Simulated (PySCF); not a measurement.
Gas-phase reaction: 3 GeH3Cl + 2 GeH3F = GeF2 + 3 HCl + 4 GeH3

Method: PySCF energies plus ideal-gas RRHO corrections (1 bar). † marks an energy on the PBE0/def2-TZVP geometry and frequencies. CCSD(T) freezes the core. Open shells (unrestricted): GeH3 (multiplicity 2); the rest are closed-shell singlets. Ge: all electrons, no relativistic terms. GeH3: computed as isolated molecules; such fragments, hydroxides, amides, oligomers or adducts are transient or little studied in the gas. CCSD(T) isn't extrapolated to the basis-set limit.

CCSD(T)/def2-SVP† gives ΔH°(298 K) = 703 kJ.

Question: What do PBE0/def2-QZVP†, PBE/def2-TZVP†, LDA/def2-TZVP† give?

Answer: PBE0/def2-QZVP†: 712 kJ; PBE/def2-TZVP†: 691 kJ; LDA/def2-TZVP†: 799 kJ. For scale, ΔH°(298 K) is 703 kJ at this level, 733 kJ at ωB97M-V/def2-TZVP†, and runs from 634 to 808 kJ over the 20 levels computed.
